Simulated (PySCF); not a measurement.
Gas-phase reaction: 3 HPO3 = PH3 + 5 O + 2 PO2

Method: PySCF energies (xtb for GFN2) plus ideal-gas RRHO corrections (1 bar). † marks an energy on the PBE0/def2-TZVP geometry and frequencies; other levels use their own. Open shells (unrestricted): O (multiplicity 3), PO2 (multiplicity 2); the rest are closed-shell singlets. GFN2 has no spin-polarisation term. Spin-orbit splitting is ignored; it lowers the true energy and changes the entropy of O. HPO3: computed as isolated molecules; such fragments, hydroxides, amides, oligomers or adducts are transient or little studied in the gas.

r2SCAN/def2-TZVP† gives ΔH°(298 K) = 2745 kJ.

Q: What do GFN2-xTB, HF/def2-TZVP†, ωB97M-V/def2-TZVP† give?

A: GFN2-xTB: 4468 kJ; HF/def2-TZVP†: 1641 kJ; ωB97M-V/def2-TZVP†: 2760 kJ. For scale, ΔH°(298 K) is 2745 kJ at this level, 2760 kJ at ωB97M-V/def2-TZVP†, and runs from 1426 to 4468 kJ over the 20 levels computed.
